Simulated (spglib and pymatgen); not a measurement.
```
CELL_PARAMETERS angstrom
      0.00000     5.29171     5.29171
      5.29171     0.00000     5.29171
      5.29171     5.29171     0.00000
ATOMIC_POSITIONS crystal
  Ca 0.12500 0.62500 0.12500
  Ca 0.12500 0.12500 0.12500
  Ca 0.62500 0.12500 0.12500
  Ca 0.12500 0.12500 0.62500
  Nb 0.62500 0.12500 0.62500
  Nb 0.62500 0.62500 0.62500
  Nb 0.12500 0.62500 0.62500
  Nb 0.62500 0.62500 0.12500
  O  0.00000 0.00000 0.00000
  O  0.25000 0.25000 0.25000
  O  0.30740 0.30740 0.69260
  O  0.55740 0.55740 0.94260
  O  0.69260 0.69260 0.30740
  O  0.94260 0.94260 0.55740
  O  0.69260 0.30740 0.30740
  O  0.94260 0.55740 0.55740
  O  0.30740 0.69260 0.69260
  O  0.55740 0.94260 0.94260
  O  0.30740 0.69260 0.30740
  O  0.55740 0.94260 0.55740
  O  0.69260 0.30740 0.69260
  O  0.94260 0.55740 0.94260
```

### Question
Compute the reciprocal basis b1, b2, b3 (a_i·b_j = 2π δ_ij).

### Answer
rows in 1/Å:
```
-0.5937   0.5937   0.5937
 0.5937  -0.5937   0.5937
 0.5937   0.5937  -0.5937
```

Zone volume 0.8370 Å⁻³.

### Question
Reduce the Γ-centred 7×7×7 Monkhorst–Pack mesh by symmetry and time reversal: how many points are left?

### Answer
20 of 343.

The structure is the DFT-relaxed one (GGA, GGA+U or r2SCAN) of Materials Project entry mp-4155. Analysis: spglib and pymatgen, 0.01 Å.
